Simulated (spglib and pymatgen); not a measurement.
# K2BaSnTe4: a form to analyse

Space group I-42m (No. 121); a = b = 8.610 Å, c = 8.500 Å, α = β = γ = 90.00°

```json
[
 {"atom": "K", "site": "4c", "symmetry": "222.", "x": "0.0000", "y": "0.5000", "z": "0.0000"},
 {"atom": "Ba", "site": "2b", "symmetry": "-42m", "x": "0.0000", "y": "0.0000", "z": "0.5000"},
 {"atom": "Sn", "site": "2a", "symmetry": "-42m", "x": "0.0000", "y": "0.0000", "z": "0.0000"},
 {"atom": "Te", "site": "8i", "symmetry": "..m", "x": "0.1894", "y": "0.1894", "z": "0.1905"}
]
```

Q: Which lines does a powder of this crystal give with Fe Kα radiation (λ = 1.93735 Å)?

A: Simulated powder pattern, Fe Kα, λ = 1.93735 Å (kinematic, ideal powder, no thermal factors, no anomalous dispersion; the 30 strongest lines at most, above 1 %, up to 2θ = 90°):

| 2θ (°) | d (Å) | I/Imax (%) | hkl |
|---|---|---|---|
| 18.31 | 6.088 | 43 | (110) |
| 32.06 | 3.508 | 76 | (211) |
| 32.28 | 3.485 | 40 | (112) |
| 37.11 | 3.044 | 50 | (220) |
| 37.36 | 3.025 | 100 | (202) |
| 41.74 | 2.719 | 6.5 | (301) |
| 42.19 | 2.691 | 6.4 | (103) |
| 46.08 | 2.475 | 7.3 | (222) |
| 49.84 | 2.299 | 7.2 | (321) |
| 49.99 | 2.293 | 26 | (312) |
| 50.23 | 2.282 | 7.5 | (213) |
| 53.49 | 2.153 | 6.5 | (400) |
| 57.02 | 2.029 | 14 | (330) |
| 57.06 | 2.028 | 31 | (411) |
| 57.42 | 2.016 | 13 | (303) |
| 57.74 | 2.006 | 17 | (114) |
| 60.41 | 1.925 | 7.0 | (420) |
| 60.59 | 1.920 | 7.0 | (402) |
| 61.11 | 1.906 | 6.4 | (204) |
| 64.08 | 1.826 | 12 | (323) |
| 67.06 | 1.754 | 18 | (422) |
| 67.55 | 1.742 | 9.2 | (224) |
| 70.65 | 1.675 | 5.8 | (314) |
| 82.33 | 1.472 | 6.5 | (503)+(433) |
| 82.95 | 1.463 | 6.1 | (305) |
| 84.91 | 1.435 | 6.2 | (600) |
| 85.06 | 1.433 | 6.4 | (442) |
| 85.52 | 1.427 | 13 | (424) |
| 87.85 | 1.396 | 5.9 | (611) |
| 87.97 | 1.395 | 13 | (532) |

The structure is the DFT-relaxed one (GGA, GGA+U or r2SCAN) of Materials Project entry mp-1223667. Analysis: spglib and pymatgen, 0.01 Å.
